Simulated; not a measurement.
# Mg on Cu(110): change of the work function, part 2 of 2

Wanted: Δφ(θ) for Mg/Cu(110), starting from the hollow site.

Plane-wave DFT, PBE, built-in PAW.

So far, work function, upper face (eV): step 2 (the clean slab) 4.43; step 3 (37 atoms, coverage 0.111 ML, cell 3x3) 3.91; step 4 (17 atoms, coverage 0.25 ML, cell 2x2) 3.53.

### Step 5. Adsorbate added, k-mesh 6×6×1, coverage 0.5 ML

System of this step: Mg/Cu(110). The cell holds 18 atoms: 16 Cu and 2 Mg. Cell: a = 7.220 Å, b = 5.105 Å, c = 23.533 Å, α = 90.0°, β = 90.0°, γ = 90.0°. Vacuum lies along c.

Input file input.yaml:

```yaml
crystal:
  lattice:
    - [7.22, 0.0, 0.0]
    - [0.0, 5.1053109602, 0.0]
    - [0.0, 0.0, 23.5327819368]
  atoms:
    - { symbol: Cu, position: [0.25, 0.25, 0.3824452215] }
    - { symbol: Cu, position: [0.0, 0.0, 0.4366813821] }
    - { symbol: Cu, position: [0.25, 0.25, 0.4941487881] }
    - { symbol: Cu, position: [0.0, 0.0, 0.5437113588] }
    - { symbol: Cu, position: [0.25, 0.75, 0.3824452215] }
    - { symbol: Cu, position: [0.0, 0.5, 0.4366813821] }
    - { symbol: Cu, position: [0.25, 0.75, 0.4941487881] }
    - { symbol: Cu, position: [0.0, 0.5, 0.5437113588] }
    - { symbol: Cu, position: [0.75, 0.25, 0.3824452215] }
    - { symbol: Cu, position: [0.5, 0.0, 0.4366813821] }
    - { symbol: Cu, position: [0.75, 0.25, 0.4941487881] }
    - { symbol: Cu, position: [0.5, 0.0, 0.5437113588] }
    - { symbol: Cu, position: [0.75, 0.75, 0.3824452215] }
    - { symbol: Cu, position: [0.5, 0.5, 0.4366813821] }
    - { symbol: Cu, position: [0.75, 0.75, 0.4941487881] }
    - { symbol: Cu, position: [0.5, 0.5, 0.5437113588] }
    - { symbol: Mg, position: [0.25, 0.25, 0.6175547785] }
    - { symbol: Mg, position: [0.75, 0.25, 0.6175547785] }
kpoints:
  mp_grid: { grid: [6, 6, 1] }
hamiltonian:
  xc: pbe
scf:
  occupations: { method: fermi_dirac, width: 0.1 }
  convergence: { dr2_threshold: 1.0e-08 }
efield:
  axis: 3
  dipole_correction: true
  ramp_position: 0.97
  ramp_width: 0.06
relax:
  f_tol: 0.02
  max_steps: 60
  constraints: [{ sites: [0, 1, 4, 5, 8, 9, 12, 13] }]
output:
  dos: { projected: true, e_range: [-8, 4] }
  write_potential: true
  write_density: true
  volumetric_format: npy
  elf: true
```

Launch:

```bash
> dft run input.yaml --threads 4 --pin off --max-ram 16384MiB --backend cpu --events-out ev --progress --plain --runs-dir out
```

It took 9.7 min on 4 threads of Arm Neoverse V1, shared host; peak memory 4.7 GiB; 38 min of CPU time.

Relaxation path:

| step | energy less that of the first step (eV) | largest force component (eV/Å) |
| --- | --- | --- |
| 1 | 0.0000 | 0.7296 |
| 2 | -0.2142 | 0.2771 |
| 3 | -0.2580 | 0.1749 |
| 4 | -0.2628 | 0.0739 |
| 5 | -0.2640 | 0.0017 |

The run keeps the 8 symmetry operations that it works with, so distortions that break them were not tested.

The atoms that moved most (Å):

| atom | dx | dy | dz | length |
| --- | --- | --- | --- | --- |
| Mg18 | 0.000 | 0.000 | -0.273 | 0.273 |
| Mg17 | 0.000 | 0.000 | -0.273 | 0.273 |
| Cu3 | 0.000 | 0.000 | -0.082 | 0.082 |
| Cu11 | 0.000 | 0.000 | -0.082 | 0.082 |
| Cu16 | 0.000 | 0.008 | 0.027 | 0.028 |
| Cu8 | 0.000 | 0.008 | 0.027 | 0.028 |
| Cu4 | 0.000 | -0.008 | 0.027 | 0.028 |
| Cu12 | 0.000 | -0.008 | 0.027 | 0.028 |

The relaxed structure:

```xyz
18
Lattice="7.2200 0.0000 0.0000 0.0000 5.1053 0.0000 0.0000 0.0000 23.5328" Properties=species:S:1:pos:R:3
Cu    1.8050    1.2763    9.0000
Cu    0.0000    0.0000   10.2763
Cu    1.8050    1.2763   11.5471
Cu    0.0000   -0.0076   12.8220
Cu    1.8050    3.8290    9.0000
Cu    0.0000    2.5527   10.2763
Cu    1.8050    3.8290   11.6210
Cu    0.0000    2.5602   12.8220
Cu    5.4150    1.2763    9.0000
Cu    3.6100    0.0000   10.2763
Cu    5.4150    1.2763   11.5471
Cu    3.6100   -0.0076   12.8220
Cu    5.4150    3.8290    9.0000
Cu    3.6100    2.5527   10.2763
Cu    5.4150    3.8290   11.6210
Cu    3.6100    2.5602   12.8220
Mg    1.8050    1.2763   14.2600
Mg    5.4150    1.2763   14.2600
```

The relaxation took 5 steps and lowered the energy by 0.26 eV; the largest force on the free atoms ends at 0.0017 eV/Å.

The covered face has 3.05 eV, -1.39 eV against the clean one; the bare back face has moved by -0.15 eV, a measure of how thin the slab is.

### Step 6. Adsorbate added, k-mesh 12×12×1, coverage 1 ML

System of this step: Mg/Cu(110). The cell holds 5 atoms: 4 Cu and 1 Mg. Cell: a = 3.610 Å, b = 2.553 Å, c = 23.533 Å, α = 90.0°, β = 90.0°, γ = 90.0°. Vacuum lies along c.

input.yaml, the sections that differ from step 5:

```yaml
crystal:
  lattice:
    - [3.61, 0.0, 0.0]
    - [0.0, 2.5526554801, 0.0]
    - [0.0, 0.0, 23.5327819368]
  atoms:
    - { symbol: Cu, position: [0.5, 0.5, 0.3824452215] }
    - { symbol: Cu, position: [0.0, 0.0, 0.4366813821] }
    - { symbol: Cu, position: [0.5, 0.5, 0.4941487881] }
    - { symbol: Cu, position: [0.0, 0.0, 0.5437113588] }
    - { symbol: Mg, position: [0.5, 0.5, 0.6175547785] }
kpoints:
  mp_grid: { grid: [12, 12, 1] }
relax:
  f_tol: 0.02
  max_steps: 60
  constraints: [{ sites: [0, 1] }]
output:
  write_potential: true
  write_density: true
  volumetric_format: npy
# hamiltonian, scf, efield: as in step 5
```

Elapsed: 63 s, on 4 threads; peak memory 0.77 GiB; 4.1 min of CPU time.

Relaxation path:

| step | energy less that of the first step (eV) | largest force component (eV/Å) |
| --- | --- | --- |
| 1 | 0.0000 | 0.5491 |
| 2 | -0.0376 | 0.3261 |
| 3 | -0.0527 | 0.0404 |
| 4 | -0.0529 | 0.0029 |

The run keeps the 4 symmetry operations that it works with, so distortions that break them were not tested.

The atoms that moved most (Å):

| atom | dx | dy | dz | length |
| --- | --- | --- | --- | --- |
| Mg5 | 0.000 | 0.000 | -0.166 | 0.166 |
| Cu3 | 0.000 | 0.000 | -0.065 | 0.065 |
| Cu4 | 0.000 | 0.000 | 0.047 | 0.047 |

The relaxed structure:

```xyz
5
Lattice="3.6100 0.0000 0.0000 0.0000 2.5527 0.0000 0.0000 0.0000 23.5328" Properties=species:S:1:pos:R:3
Cu    1.8050    1.2763    9.0000
Cu    0.0000    0.0000   10.2763
Cu    1.8050    1.2763   11.5640
Cu    0.0000    0.0000   12.8417
Mg    1.8050    1.2763   14.3668
```

The relaxation took 4 steps and lowered the energy by 0.053 eV; the largest force on the free atoms ends at 0.0029 eV/Å.

The covered face has 3.62 eV, -0.81 eV against the clean one; the bare back face has moved by -0.08 eV, a measure of how thin the slab is.

### Step 7. Work function against coverage

This step: plane-wave DFT, PBE, built-in PAW; work function against coverage.

The runs are now put side by side.

This step gave:

| Item | Value |
| --- | --- |
| work function of the clean face | 4.434 eV |
| largest change of the work function | -1.386 eV |

Work function of the covered face against coverage:

| coverage (adsorbates/nm²) | work function of the covered face (eV) |
| --- | --- |
| 0.00 | 4.43 |
| 1.21 | 3.91 |
| 2.71 | 3.53 |
| 5.43 | 3.05 |
| 10.85 | 3.62 |

The dipole per adsorbate comes from the change of the cell's dipole. Coverage, by row:

| coverage (1/nm²) | coverage (ML) | work function (eV) | change (eV) | dipole per adsorbate, positive end outwards (debye) | mean height of the added atoms over the highest substrate atom (Å) |
| --- | --- | --- | --- | --- | --- |
| 1.206 | 0.1111 | 3.911 | -0.5232 | 1.118 | 1.413 |
| 2.713 | 0.25 | 3.531 | -0.9027 | 0.865 | 1.4 |
| 5.426 | 0.5 | 3.048 | -1.386 | 0.605 | 1.438 |
| 10.85 | 1 | 3.623 | -0.8108 | 0.18 | 1.525 |

### Step 8. Results

| Property | Result |
| --- | --- |
| work function of the clean face | 4.43 eV |
| work function at 0.11 ML | 3.91 eV |
| work function at 0.25 ML | 3.53 eV |
| work function at 0.5 ML | 3.05 eV |
| work function at 1 ML | 3.62 eV |
| dipole per adsorbate at 0.11 ML, positive end outwards | 1.12 D |

**Reading.** Mg lowers the work function of Cu(110) at the lowest coverage, by 0.52 eV: the adsorbate layer has its positive end outwards. The dipole per adsorbate falls from 1.12 to 0.18 D as the layer fills. Neighbouring dipoles depolarise each other, and heights and bonding change with coverage too. The work function passes a minimum near 0.5 ML among the coverages run and rises again. The slab has 4 layers, at the tabulated experimental lattice constant, one starting site was run, and quantum-size effects of a slab this thin can reach one or two tenths of an eV.

[Logs are printed without paths, hosts, clocks, repeated set-up lines and the standing remarks that a program may print on its own settings, such as how far it seeks lower states.]

[Hosts, paths, dates, database ids (printed as entryN), source tags and the programs' standing remarks are cut or masked in the printed files.]

[Maps of the electrostatic potential energy from the program leave out the sawtooth potential of an applied field or a dipole correction, so their vacuum need not be flat; planar profiles and work functions include it.]
